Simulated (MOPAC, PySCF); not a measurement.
Br$_{4}$Ge, SMILES `[Br][Ge]([Br])([Br])[Br]`, neutral singlet in the gas phase. 

Z-matrix (Å, degrees):
```
Ge
Br 1 2.3057
Br 1 2.3058 2 109.47
Br 1 2.3058 2 109.47 3 120.00
Br 1 2.3058 2 109.47 3 -120.00
```
Charge 0, spin multiplicity 1.

All levels are single points at this geometry (B3LYP-D3(BJ)/def2-SVP); Pople sets use spherical d functions. Orbital energies aren't observables, and empty levels follow the basis.

HF/STO-3G in PySCF gives HOMO (eV) = -9.25.

Estimate the HOMO (eV) from each of these levels: PBE-D3(BJ)/def2-TZVP in PySCF; ωB97X-D3(BJ)/def2-TZVP in PySCF; B3LYP/6-31G* in PySCF; M06-2X/6-31G* in PySCF; PBE/6-31G* in PySCF; HF/3-21G in PySCF; HF/6-31G* in PySCF; PM7 in MOPAC.


```tsv
level	HOMO (eV)
PBE-D3(BJ)/def2-TZVP in PySCF	-7.50
ωB97X-D3(BJ)/def2-TZVP in PySCF	-11.23
B3LYP/6-31G* in PySCF	-8.48
M06-2X/6-31G* in PySCF	-10.10
PBE/6-31G* in PySCF	-7.46
HF/3-21G in PySCF	-11.81
HF/6-31G* in PySCF	-11.82
PM7 in MOPAC	-10.66
```
